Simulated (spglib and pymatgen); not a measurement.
```cif
data_H16Al2Ca4Cl2F4O24S4
_chemical_formula_sum 'Ca4 Al2 H16 S4 Cl2 O24 F4'
_space_group_name_H-M_alt 'I4/m'
_space_group_IT_number 87
_space_group_name_Hall '-I 4'
_cell_length_a 6.96268
_cell_length_b 6.96268
_cell_length_c 13.22074
_cell_angle_alpha 90.000
_cell_angle_beta 90.000
_cell_angle_gamma 90.000
loop_
_atom_site_label
_atom_site_type_symbol
_atom_site_symmetry_multiplicity
_atom_site_Wyckoff_symbol
_atom_site_fract_x
_atom_site_fract_y
_atom_site_fract_z
_atom_site_occupancy
Ca1 Ca 4 e 0.00000 0.00000 0.30240 1
Al1 Al 2 a 0.00000 0.00000 0.00000 1
H1 H 16 i 0.09720 0.33770 0.06140 1
S1 S 4 d 0.00000 0.50000 0.25000 1
Cl1 Cl 2 b 0.00000 0.00000 0.50000 1
O1 O 16 i 0.33840 0.06340 0.31610 1
O2 O 8 h 0.04380 0.27500 0.00000 1
F1 F 4 e 0.00000 0.00000 0.13420 1
```

Q: Compute the powder pattern for Cu Kα radiation (λ = 1.54184 Å).

A: Simulated powder pattern, Cu Kα, λ = 1.54184 Å (kinematic, ideal powder, no thermal factors, no anomalous dispersion; the 30 strongest lines at most, above 1 %, up to 2θ = 90°):

```csv
2θ (°),d (Å),I/Imax (%),hkl
13.39,6.610,27,(002)
22.52,3.949,32,(112)
23.90,3.724,23,(103)
25.59,3.481,100,(200)
26.98,3.305,17,(004)
28.99,3.080,16,(202)
29.47,3.031,15,(211)+(121)
35.29,2.543,10,(123)+(213)
36.34,2.472,12,(105)
36.50,2.462,12,(220)
37.52,2.397,11,(204)
39.05,2.307,8.5,(222)
40.96,2.203,7.4,(006)
40.99,2.202,24,(310)+(130)
43.31,2.089,7.2,(132)+(312)
44.10,2.054,13,(303)
44.98,2.016,15,(215)+(125)
45.08,2.011,7.5,(116)
50.04,1.823,5.4,(107)
51.68,1.769,4.4,(233)
52.46,1.744,7.0,(305)
52.58,1.741,9.4,(400)
59.25,1.559,9.2,(235)+(325)
59.34,1.557,20,(316)+(136)
59.36,1.557,12,(240)+(420)
60.07,1.540,4.9,(404)
66.37,1.408,4.9,(424)+(244)
71.71,1.316,5.8,(336)
85.71,1.133,7.2,(1 3 10)+(3 1 10)
88.90,1.101,5.6,(260)+(620)
```

Structure: Materials Project mp-643446, relaxed with DFT. (spglib and pymatgen; tolerance 0.01 Å.)
